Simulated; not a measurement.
# 1T-HfSeTe monolayer in a perpendicular field

Aim: how the 1T-HfSeTe monolayer screens a field along its normal, and what the field does to its bands. A positive field points along +c.

Method: plane-wave DFT, PBE-D3(BJ), built-in PAW.

### Step 1. Starting point

The cell holds 3 atoms: 1 Te, 1 Hf and 1 Se. Its edges and angles: a = 3.865 Å, b = 3.865 Å, c = 38.351 Å, α = 90.0°, β = 90.0°, γ = 120.0°. Vacuum lies along c.

### Step 2. Relaxing the slab

The starting cell is a guess, so the in-plane lattice and the atoms are relaxed first, with the slab cut off from its images along the normal.

input.yaml reads:

```yaml
crystal:
  lattice:
    - [3.865, 0.0, 0.0]
    - [-1.9325, 3.3471881856, 0.0]
    - [0.0, 0.0, 38.3505786945]
  atoms:
    - { symbol: Te, position: [0.6666666667, 0.3333333333, 0.4524051681] }
    - { symbol: Hf, position: [0.0, 0.0, 0.5037092379] }
    - { symbol: Se, position: [0.3333333333, 0.6666666667, 0.5475948319] }
  periodic: [true, true, false]
kpoints:
  mp_grid: { grid: [12, 12, 1] }
hamiltonian:
  xc: pbe
  dispersion: d3bj
scf:
  occupations: { method: fermi_dirac, width: 0.05 }
  convergence: { dr2_threshold: 1.0e-09 }
relax:
  f_tol: 0.004
  max_steps: 90
  cell: {}
output:
  write_potential: true
  write_density: true
  volumetric_format: npy
```

Launch:

```bash
> dft run input.yaml --threads 2 --pin off --max-ram 3072MiB --backend cpu --events-out ev --progress --plain --runs-dir out
```

Numbers of over 12 decimals in the logs are rounded to 6 here.

What it wrote:

```text
Warning: relax.cell: scf.convergence.dr2_threshold = 1e-9 eV is looser than the 1.60997498738e-10 eV advised for a relaxation that steers and ends on the stress (1e-10 eV for each atom of the cell: 3, times the square of relax.cell.stress_2d_tol = 0.05 N/m over 13.7 Å (the atoms' height at the walk's start and 5 Å past either face), 3.663e-2 GPa, over a crystal's default 0.05). What an SCF threshold leaves in a stress goes as its square root, and in the free energy as the threshold itself, and one threshold admits the most on a small cell: [figures from the program's tests cut] Set scf.convergence.dr2_threshold to 1.60997498738e-10 eV or tighter. [rest of the remark cut]
Engine: dft, x86_64-unknown-linux-gnu
Pseudopotentials: kind: paw
Pseudopotential: Te, paw, valence charge 16, recommended cutoff 420 eV (normal), Te.paw
Pseudopotential: Hf, paw, valence charge 26, recommended cutoff 420 eV (normal), Hf.paw
Pseudopotential: Se, paw, valence charge 16, recommended cutoff 420 eV (normal), Se.paw
Functional definition: PBE
  parameter kappa = 0.804
  parameter beta = 0.066725
  exchange = pbe_x(kappa = kappa, mu = beta*pi^2/3)
  correlation = pbe_c(beta = beta)
Crystal: 3 atoms, lattice volume = 496.137 Å³
Basis set: ecut = 420 eV, 9765 PW (Γ), exchange–correlation on 54×54×540 points (8 copies of the dense FFT grid, shifted against one another)
Bands: 35, of which v1, the nominal top of the filled ones, is band 29 counted from 1 (28 counted from 0)
Symmetry: 6 space group operations
Space group: P3m1 (ITA 156), of the structure as read, at distance tolerance 7.9e-5 Å
k-points: 19 of 144 (time reversal used)
Non-local potential: Te, projectors of the file, l = 0: 2, l = 1: 2, l = 2: 2, l = 3: 2
Non-local potential: Hf, projectors of the file, l = 0: 3, l = 1: 2, l = 2: 2, l = 3: 3
Non-local potential: Se, projectors of the file, l = 0: 2, l = 1: 2, l = 2: 3, l = 3: 1
PAW form: soft (Blöchl's): semilocal exchange-correlation on the pseudo side does not see the compensation charge
PAW one-centre angular grid: Te, 590 points (default); XC on 64 Gauss nodes
PAW one-centre angular grid: Hf, 590 points (default); XC on 64 Gauss nodes
PAW one-centre angular grid: Se, 590 points (default); XC on 64 Gauss nodes
Initial density: superposition of atomic densities (neutral atoms: chi_scale 0, normalization atom), corrected by the library's trained network
Initial wavefunctions: pseudopotential atomic-orbital guess
Functional: x = pbe(κ = 0.804, μ = 0.219515), c = pbe(β = 0.066725)
SCF iter   1: F=—  HF=-28174.214582 eV  |F-HF|=—  |Δ(HF+E_count)|=         —  Δρ=1.40e-3  dr2=1.61e-1  ethr=1.77e-3  ⟨swp⟩=13.7  Hψ=3827  notcnv=0  defer=2
preconditioner: auto → LDOS  [metal: Δε(μ)=0.050 eV  Ē_g=11.556 eV  σ=0.050 eV  W_gap=0.24  n_scr=52 (ndim 8)  ℏωp=9.1 eV  f_vac=0.806  D(μ)=0.96/eV (n_scr^D=6)  β→1.0]
SCF iter   2: F=—  HF=-28174.221046 eV  |F-HF|=—  |Δ(HF+E_count)|=   6.46e-3  Δρ=1.79e-3  dr2=2.19e-1  ethr=2.77e-4  ⟨swp⟩=4.7  Hψ=1443  notcnv=0  defer=16
SCF iter   3: F=—  HF=-28174.200359 eV  |F-HF|=—  |Δ(HF+E_count)|=   2.07e-2  Δρ=6.72e-4  dr2=1.98e-2  ethr=2.77e-4  ⟨swp⟩=2.8  Hψ=831  notcnv=0  defer=16
SCF iter   4: F=—  HF=-28174.199311 eV  |F-HF|=—  |Δ(HF+E_count)|=   1.05e-3  Δρ=3.70e-4  dr2=1.11e-3  ethr=3.41e-5  ⟨swp⟩=3.0  Hψ=1268  notcnv=0  defer=16
SCF iter   5: F=—  HF=-28174.198971 eV  |F-HF|=—  |Δ(HF+E_count)|=   3.40e-4  Δρ=7.95e-5  dr2=4.60e-5  ethr=1.91e-6  ⟨swp⟩=3.1  Hψ=1277  notcnv=0  defer=16
SCF iter   6: F=—  HF=-28174.199007 eV  |F-HF|=—  |Δ(HF+E_count)|=   3.54e-5  Δρ=6.97e-5  dr2=4.86e-5  ethr=7.93e-8  ⟨swp⟩=3.8  Hψ=1543  notcnv=0  defer=16
SCF iter   7: F=—  HF=-28174.198992 eV  |F-HF|=—  |Δ(HF+E_count)|=   1.46e-5  Δρ=1.64e-5  dr2=2.39e-6  ethr=7.93e-8  ⟨swp⟩=2.5  Hψ=1253  notcnv=0  defer=16
SCF iter   8: F=—  HF=-28174.198991 eV  |F-HF|=—  |Δ(HF+E_count)|=   1.04e-6  Δρ=5.04e-6  dr2=1.32e-7  ethr=4.13e-9  ⟨swp⟩=3.5  Hψ=1271  notcnv=0  defer=16
SCF iter   9: F=—  HF=-28174.198991 eV  |F-HF|=—  |Δ(HF+E_count)|=   1.57e-8  Δρ=9.89e-7  dr2=4.76e-9  ethr=2.28e-10  ⟨swp⟩=3.2  Hψ=1379  notcnv=0  defer=16
SCF iter  10: F=-28174.198991 eV  HF=-28174.198991 eV  |F-HF|=3.48e-9  |Δ(HF+E_count)|=   3.85e-9  Δρ=2.75e-7  dr2=5.86e-10  ethr=1.72e-12  ⟨swp⟩=12.8  Hψ=5359  notcnv=0
SCF 1 converged in 10 iterations: F = -28174.198991 eV  dr2 = 5.86e-10
  greatest PAW one-centre occupation: 1.000 electrons in one spin orbital (limit 2), on the Se atom at site 2 (counted from 0), in its partial waves of l = 2
relax step   1: F+E_penalty+E_count = -28174.19899089 eV  Δ(F+E_penalty+E_count) = +0.000e0 eV  max|allowed force component| = 1.672e0 eV/Å  Δτ_max = 0.0000 Å  P = -3.504 N/m  Ω = 496.137 Å³  fix = [c, alpha, beta]  reactions: c +0.000 N/m  (10 SCF iters, accepted)
Crystal: 3 atoms, lattice volume = 491.842 Å³
Basis set: ecut = 420 eV, 9585 PW (Γ), exchange–correlation on 54×54×540 points (8 copies of the dense FFT grid, shifted against one another)
Initial density: handed on by an earlier stage of this run
Initial wavefunctions: those handed on with the density
iter 1 solved again at ethr=4.74e-4 eV; its pass at ethr=3.10e-3 eV (dr2=2.75e-1 eV) is discarded
SCF iter   1: F=—  HF=-28174.493196 eV  |F-HF|=—  |Δ(HF+E_count)|=         —  Δρ=3.89e-3  dr2=2.76e-1  ethr=4.74e-4  ⟨swp⟩=2.3  Hψ=4322  notcnv=0
preconditioner: auto → LDOS  [insulator: Δε(μ)=0.195 eV  Ē_g=11.872 eV  σ=0.050 eV  W_gap=0.66  n_scr=40 (ndim 8)  ℏωp=9.2 eV  f_vac=0.815  D(μ)=0.57/eV (n_scr^D=4)  ε∞_Penn≈1.6  β→1.0]
SCF iter   2: F=—  HF=-28174.521473 eV  |F-HF|=—  |Δ(HF+E_count)|=   2.83e-2  Δρ=4.08e-3  dr2=4.20e-1  ethr=4.74e-4  ⟨swp⟩=5.6  Hψ=1535  notcnv=0  defer=5
SCF iter   3: F=—  HF=-28174.447211 eV  |F-HF|=—  |Δ(HF+E_count)|=   7.43e-2  Δρ=7.90e-4  dr2=1.99e-2  ethr=4.74e-4  ⟨swp⟩=4.1  Hψ=1215  notcnv=0  defer=9
SCF iter   4: F=—  HF=-28174.444960 eV  |F-HF|=—  |Δ(HF+E_count)|=   2.25e-3  Δρ=3.28e-4  dr2=1.65e-3  ethr=3.43e-5  ⟨swp⟩=3.1  Hψ=1203  notcnv=0  defer=13
SCF iter   5: F=—  HF=-28174.445170 eV  |F-HF|=—  |Δ(HF+E_count)|=   2.10e-4  Δρ=1.30e-4  dr2=1.56e-4  ethr=2.85e-6  ⟨swp⟩=3.1  Hψ=1346  notcnv=0  defer=13
SCF iter   6: F=—  HF=-28174.445182 eV  |F-HF|=—  |Δ(HF+E_count)|=   1.20e-5  Δρ=4.49e-5  dr2=1.16e-5  ethr=2.69e-7  ⟨swp⟩=2.8  Hψ=1183  notcnv=0  defer=13
SCF iter   7: F=—  HF=-28174.445180 eV  |F-HF|=—  |Δ(HF+E_count)|=   2.26e-6  Δρ=1.15e-5  dr2=7.80e-7  ethr=2.00e-8  ⟨swp⟩=3.3  Hψ=1358  notcnv=0  defer=13
[...]
Crystal: 3 atoms, lattice volume = 488.891 Å³
Basis set: ecut = 420 eV, 9525 PW (Γ), exchange–correlation on 54×54×540 points (8 copies of the dense FFT grid, shifted against one another)
iter 1 solved again at ethr=1.10e-5 eV; its pass at ethr=3.10e-3 eV (dr2=6.41e-3 eV) is discarded
SCF iter   1: F=—  HF=-28174.453238 eV  |F-HF|=—  |Δ(HF+E_count)|=         —  Δρ=5.57e-4  dr2=6.12e-3  ethr=1.10e-5  ⟨swp⟩=3.1  Hψ=3684  notcnv=0
preconditioner: auto → LDOS  [insulator: Δε(μ)=0.147 eV  Ē_g=11.819 eV  σ=0.050 eV  W_gap=0.56  n_scr=40 (ndim 8)  ℏωp=9.2 eV  f_vac=0.812  D(μ)=0.65/eV (n_scr^D=4)  ε∞_Penn≈1.6  β→1.0]
SCF iter   2: F=—  HF=-28174.453231 eV  |F-HF|=—  |Δ(HF+E_count)|=   6.95e-6  Δρ=4.39e-4  dr2=7.00e-3  ethr=1.06e-5  ⟨swp⟩=3.4  Hψ=1062  notcnv=0
SCF iter   3: F=—  HF=-28174.452450 eV  |F-HF|=—  |Δ(HF+E_count)|=   7.81e-4  Δρ=8.14e-5  dr2=1.81e-4  ethr=1.06e-5  ⟨swp⟩=2.8  Hψ=995  notcnv=0
SCF iter   4: F=—  HF=-28174.452449 eV  |F-HF|=—  |Δ(HF+E_count)|=   1.67e-6  Δρ=3.84e-5  dr2=4.75e-5  ethr=3.12e-7  ⟨swp⟩=3.0  Hψ=1093  notcnv=0
SCF iter   5: F=—  HF=-28174.452428 eV  |F-HF|=—  |Δ(HF+E_count)|=   2.08e-5  Δρ=1.39e-5  dr2=1.79e-6  ethr=8.19e-8  ⟨swp⟩=2.6  Hψ=878  notcnv=0
SCF iter   6: F=—  HF=-28174.452442 eV  |F-HF|=—  |Δ(HF+E_count)|=   1.42e-5  Δρ=7.05e-6  dr2=1.18e-7  ethr=3.09e-9  ⟨swp⟩=2.8  Hψ=1273  notcnv=0
SCF iter   7: F=—  HF=-28174.452443 eV  |F-HF|=—  |Δ(HF+E_count)|=   7.06e-7  Δρ=3.08e-6  dr2=5.72e-8  ethr=2.04e-10  ⟨swp⟩=3.2  Hψ=1472  notcnv=0
SCF iter   8: F=—  HF=-28174.452443 eV  |F-HF|=—  |Δ(HF+E_count)|=   6.83e-9  Δρ=1.14e-6  dr2=4.28e-9  ethr=9.87e-11  ⟨swp⟩=2.9  Hψ=1378  notcnv=0
SCF iter   9: F=-28174.452443 eV  HF=-28174.452443 eV  |F-HF|=3.55e-9  |Δ(HF+E_count)|=   2.92e-9  Δρ=2.76e-7  dr2=3.31e-10  ethr=1.72e-12  ⟨swp⟩=12.2  Hψ=5121  notcnv=0
SCF 3 converged in 9 iterations: F = -28174.452443 eV  dr2 = 3.31e-10
relax step   3: F+E_penalty+E_count = -28174.45244280 eV  Δ(F+E_penalty+E_count) = -7.247e-3 eV  max|allowed force component| = 4.110e-2 eV/Å  Δτ_max = 0.0309 Å  P = -0.287 N/m  Ω = 488.891 Å³  energy of the carried Pulay correction = +1.821e-4 eV  fix = [c, alpha, beta]  reactions: c -0.000 N/m  (9 SCF iters, accepted)
[...]
relax step   4: F+E_penalty+E_count = -28174.45328018 eV  Δ(F+E_penalty+E_count) = -8.374e-4 eV  max|allowed force component| = 1.070e-2 eV/Å  Δτ_max = 0.0049 Å  P = -0.096 N/m  Ω = 486.288 Å³  energy of the carried Pulay correction = +2.481e-4 eV  fix = [c, alpha, beta]  reactions: c -0.000 N/m  (8 SCF iters, accepted)
[...]
relax step   5: F+E_penalty+E_count = -28174.45339170 eV  Δ(F+E_penalty+E_count) = -1.115e-4 eV  max|allowed force component| = 3.632e-3 eV/Å  Δτ_max = 0.0013 Å  P = -0.003 N/m  Ω = 485.147 Å³  energy of the carried Pulay correction = +2.772e-4 eV  fix = [c, alpha, beta]  reactions: c -0.000 N/m  (7 SCF iters, accepted)
Initial wavefunctions: pseudopotential atomic-orbital guess (no wavefunctions were taken with the density)
iter 1 solved again at ethr=1.46e-6 eV; its pass at ethr=3.10e-3 eV (dr2=8.47e-4 eV) is discarded
SCF iter   1: F=—  HF=-28174.453071 eV  |F-HF|=—  |Δ(HF+E_count)|=         —  Δρ=9.29e-6  dr2=8.47e-8  ethr=1.46e-6  ⟨swp⟩=5.2  Hψ=6477  notcnv=0
eigensolver tolerance schedule: the retry pair's looser diagonalisation over-reported the residual by 10005.58 of it (diagonalisation noise at an unbounded share of the residual, at the tolerance the schedule requests for it); recorded, not acted on — ethr = c·dr2/N_el stays at c = 1.0e-1
preconditioner: auto → LDOS  [metal: Δε(μ)=0.112 eV  Ē_g=11.830 eV  σ=0.050 eV  W_gap=0.46  n_scr=40 (ndim 8)  ℏωp=9.2 eV  f_vac=0.812  D(μ)=0.75/eV (n_scr^D=6)  β→1.0]
SCF iter   2: F=—  HF=-28174.453078 eV  |F-HF|=—  |Δ(HF+E_count)|=   6.68e-6  Δρ=6.77e-6  dr2=2.10e-7  ethr=1.46e-10  ⟨swp⟩=5.6  Hψ=2414  notcnv=0
SCF iter   3: F=—  HF=-28174.453078 eV  |F-HF|=—  |Δ(HF+E_count)|=   4.27e-7  Δρ=3.00e-6  dr2=4.77e-8  ethr=1.46e-10  ⟨swp⟩=3.5  Hψ=1595  notcnv=0
SCF iter   4: F=—  HF=-28174.453078 eV  |F-HF|=—  |Δ(HF+E_count)|=   1.15e-8  Δρ=6.13e-7  dr2=6.27e-9  ethr=8.22e-11  ⟨swp⟩=2.7  Hψ=1399  notcnv=0
SCF iter   5: F=-28174.453078 eV  HF=-28174.453078 eV  |F-HF|=1.10e-9  |Δ(HF+E_count)|=  3.27e-11  Δρ=1.93e-7  dr2=4.26e-10  ethr=1.72e-12  ⟨swp⟩=14.2  Hψ=6066  notcnv=0
SCF 6 converged in 5 iterations: F = -28174.453078 eV  dr2 = 4.26e-10
relax step   6: F+E_penalty+E_count = -28174.45307762 eV  Δ(F+E_penalty+E_count) = +3.141e-4 eV  max|allowed force component| = 3.591e-3 eV/Å  Δτ_max = 0.0000 Å  P = -0.001 N/m  Ω = 485.147 Å³  fix = [c, alpha, beta]  reactions: c -0.000 N/m  stress off target by 9.52e-4 N/m on what of the cell is left free  SCF on the basis re-selected at this cell (its energy is not comparable with the rows above)  (5 SCF iters)
basis re-selected at this cell: Δ(F+E_penalty+E_count) = +3.141e-4 eV, ΔP = +0.002 N/m vs the last step (what re-selecting the basis moved, of the pressure what is left beyond the Pulay correction that the steps carried, after the strain that the cell walked since its last selection, with what the two solves' SCF thresholds leave and, on support functions, any second-order correction that the steps lacked; it is no m [...]
SCF converged after 5 iterations
Free energy (F): -28174.453078 eV
Harris-Foulkes:  -28174.453078 eV  (|F-HF|=1.10e-9)
Internal energy: -28174.447120 eV  (E = F + TS)
E sigma→0 (E₀):  -28174.450099 eV
Entropy (-TS):   -0.005958 eV (-1.986 meV/atom)
Fermi energy:    -4.759489 eV
--- Per-component energies (eV) ---
  E_band       = -1694.107996
  E_kinetic    = 720.230099
  E_local      = -203085.345824  (includes V_loc(G=0)·N_el)
  E_nonlocal   = -2150.544348
  E_hartree    = 101012.261883
  E_xc         = -528.131635
  E_vxc        = -467.951649  (∫ρ·V_xc dr)
  E_paw        = -13499.961233  (= ΣΔE_a)
  E_vpaw       = 1264.983754  (= ΣTr[D̂ρ^β])
  E_aug_tail   = -0.000762  (compensation charges beyond the density's cutoff)
  E_ewald      = 89357.881829
  E_disp       = -0.837130  (pairwise vdW)
  E_smearing   = -0.005958  (= −TS)
  E_closure    = -0.000000  (closes the sum)
  Σ components = -28174.453078   (vs F -28174.453078, Δ=0.00e0)
--- Forces (eV/Å), atoms counted from 1 ---
  atom   1  Te     0.00000000     0.00000000    -0.00248546
  atom   2  Hf     0.00000000     0.00000000     0.00359163
  atom   3  Se     0.00000000     0.00000000    -0.00110438
  max |Σ_I F_I| component: 1.79e-6 eV/Å
--- 2D stress c σ (N/m, compression-positive) ---
       -0.000952       0.000000       0.000000
        0.000000      -0.000952       0.000000
        0.000000       0.000000      -0.000000
  P = ½ c Tr σ = -0.0010 N/m
--- Band table (eV; the first three rows and the last of 19) ---
  k-point 0: bands = [... 25 lower, -7.5682, -6.5549, -4.5079, -4.5079, -3.8083, -3.8083, -3.5121, -1.2916, ... 2 higher]
  k-point 1: bands = [... 25 lower, -7.5488, -6.3661, -5.2663, -4.8514, -3.7837, -3.4469, -3.2199, -1.1600, ... 2 higher]
  k-point 2: bands = [... 25 lower, -7.5105, -6.5386, -6.0544, -5.3081, -4.0002, -2.9581, -2.8798, -1.4470, ... 2 higher]
  k-point 18: bands = [... 25 lower, -8.6031, -7.5098, -7.4221, -7.0975, -3.0809, -2.7128, -2.6149, -0.8455, ... 2 higher]
  the weakly bound empty levels are not read free of the cell's end (no_gap_told)
--- Relaxed structure (5 steps of the walk, 5 accepted, 1 SCFs on fresh bases) ---
  F+E_penalty+E_count = -28174.45307762 eV   max|allowed force component| = 3.591e-3 eV/Å   (the final SCF, on the basis selected at the relaxed cell)
  cell:  # Å, volume = 485.1466 Å³
    - [3.821952, 0, 0]
    - [-1.910976, 3.309907, 0]
    - [0, 0, 38.3505786945]
  atoms:
    - { symbol: Te, position: [0.666667, 0.333333, 0.455724] }
    - { symbol: Hf, position: [0, 0, 0.504509] }
    - { symbol: Se, position: [0.333333, 0.666667, 0.543476] }
```

Run time: 59 s. Hardware: 2 threads of Intel Xeon Platinum 8559C (Emerald Rapids), shared host; peak memory 0.9 GiB; 1.9 min of CPU time.

The steps of the relaxation:

| step | energy less that of the first step (eV) | largest force component (eV/Å) | volume (Å³) |
| --- | --- | --- | --- |
| 1 | 0.0000 | 1.6715 | 496.14 |
| 2 | -0.2462 | 0.3021 | 491.84 |
| 3 | -0.2535 | 0.0411 | 488.89 |
| 4 | -0.2543 | 0.0107 | 486.29 |
| 5 | -0.2544 | 0.0036 | 485.15 |
| 6* | -0.2541 | 0.0036 | 485.15 |

Relaxation steps marked * repeat the geometry before them on a plane-wave basis chosen anew for their cell, so energy and pressure can jump there.

Forces are held to the 6 operations that the run works with; a distortion that breaks them can't arise in this run.

| cell as run | before | after | change |
| --- | --- | --- | --- |
| a (Å) | 3.865 | 3.822 | -1.1 % |
| b (Å) | 3.865 | 3.822 | -1.1 % |

The atoms that moved most (Å, along periodic axes as changes of fractional coordinates times the final cell, across vacuum about the mean position):

| atom | dx | dy | dz | length |
| --- | --- | --- | --- | --- |
| Se3 | 0.000 | 0.000 | -0.158 | 0.158 |
| Te1 | 0.000 | 0.000 | 0.127 | 0.127 |
| Hf2 | 0.000 | 0.000 | 0.031 | 0.031 |

The relaxed structure:

```xyz
3
Lattice="3.8220 0.0000 0.0000 -1.9110 3.3099 0.0000 0.0000 0.0000 38.3506" Properties=species:S:1:pos:R:3
Te    1.9110    1.1033   17.4773
Hf    0.0000    0.0000   19.3482
Se    0.0000    2.2066   20.8426
```

This step gave:

```yaml
energy_at_zero_smearing: -28174.4501 eV
```

The lattice constant a goes from 3.865 to 3.822 Å.

[end of part 1 of 2]

[Logs are printed without paths, hosts, clocks, repeated set-up lines and the standing remarks that a program may print on its own settings, such as how far it seeks lower states.]

[Hosts, paths, dates, database ids (printed as entryN), source tags and the programs' standing remarks are cut or masked in the printed files.]

[Maps of the electrostatic potential energy from the program leave out the sawtooth potential of an applied field or a dipole correction, so their vacuum need not be flat; planar profiles and work functions include it.]
